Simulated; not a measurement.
Job for the program: R-revPBE/def2-TZVPPD on PH3 (SMILES P). Files ending in .json are basis or fitting sets from the Basis Set Exchange.

Input for the program:
```yaml
crystal:
  periodic: [false, false, false]
  atoms:
    - {symbol: P, position_ang: [0.01028948, -0.00362981, 0.45703011]}
    - {symbol: H, position_ang: [0.66364868, 1.25166650, 0.51941589]}
    - {symbol: H, position_ang: [-0.11780793, 0.02384169, -0.95601945]}
    - {symbol: H, position_ang: [-1.27439810, 0.54913849, 0.68185809]}
basis:
  gaussian:
    orbitals: def2-TZVPPD.json
hamiltonian:
  xc: {name: revPBE}
scf: {lower_state_search: off}
```

The log:

```
Functional definition: revPBE
[...]
these checks for a lower state are left out or cut short: stability, starts, cluster_reference, orbital_swaps, neighbouring_geometries, increment
integrals: 0.02 GiB planned
493 factors; their error is unknown
mean field: 0.19 GiB planned
mean field evaluation 1: about -9335.0406 eV, gradient 1.6e1 eV
mean field evaluation 2: about -9335.3407 eV, gradient 1.4e1 eV
mean field evaluation 4: about -9335.9209 eV, gradient 5.3e-1 eV
mean field evaluation 8: about -9335.9026 eV, gradient 6.7e-3 eV
mean field -9335.90261352 eV, -343.0880929446 hartree, gradient 1.6e-6 eV, S^2 0.000000; 0 other end points of the search recorded, 0 dependent functions left out
reference -9335.90265171 eV, -343.0880943481 hartree; 9, 9 occupied and 90, 90 virtual orbitals, 493 factors
Total energy: -9335.90265171 eV, -343.0880943481 hartree
Checks for a lower state left out: stability, starts, cluster_reference, orbital_swaps, neighbouring_geometries, increment
```

Self-consistency was reached.

Cost: roughly 0.3 core-seconds.
